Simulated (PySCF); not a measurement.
Gas-phase reaction: 4 AlCl2OH = 2 AlCl3 + O2 + 2 AlOH + 2 HCl

Energies from PySCF, thermal terms from the rigid-rotor harmonic-oscillator model, ideal gas at 1 bar. † marks an energy on the PBE0/def2-TZVP geometry and frequencies. MP2 freezes the core. Open shells (unrestricted): O2 (multiplicity 3); the rest are closed-shell singlets. AlCl2OH: computed as isolated molecules; such fragments, hydroxides, amides, oligomers or adducts are transient or little studied in the gas. MP2 isn't extrapolated to the basis-set limit.

BLYP/def2-TZVP† gives ΔH°(298 K) = 1040 kJ.

Problem. What do MP2/def2-TZVPP†, PBE0/def2-SVP†, M06-2X/def2-TZVP† give?

Solution. MP2/def2-TZVPP†: 1221 kJ; PBE0/def2-SVP†: 1093 kJ; M06-2X/def2-TZVP†: 1171 kJ. For scale, ΔH°(298 K) is 1040 kJ at this level, 1138 kJ at ωB97M-V/def2-TZVP†, and runs from 1040 to 1543 kJ over the 18 levels computed.
